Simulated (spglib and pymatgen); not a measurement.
## YMgCu in P-62m

Space group P-62m (No. 189); a = b = 7.4474 Å, c = 3.9857 Å, α = β = 90.00°, γ = 120.00°

```tsv
atom	site	symmetry	x	y	z
Y	3f	m2m	0.0000	0.5858	0.0000
Mg	3g	m2m	0.7585	0.7585	0.5000
Cu	2d	-6..	0.3333	0.6667	0.5000
Cu	1a	-62m	0.0000	0.0000	0.0000
```

Task: Decompose the zone-centre vibrations into irreducible representations and say which are IR or Raman active.

Result: Point group -6m2, 9 atoms in the primitive cell, 27 modes. Γ = 2A1' + 2A2' + 7E' + A1'' + 4A2'' + 2E''. Acoustic: E' + A2''. IR active: 6E' + 3A2''. Raman active: 2A1' + 6E' + 2E''. Silent: 2A2' + A1''. (Labels as in phonopy's character tables, standard setting.)

Coordinates from mp-13171 of the Materials Project (computed, not measured). (spglib and pymatgen; tolerance 0.01 Å.)
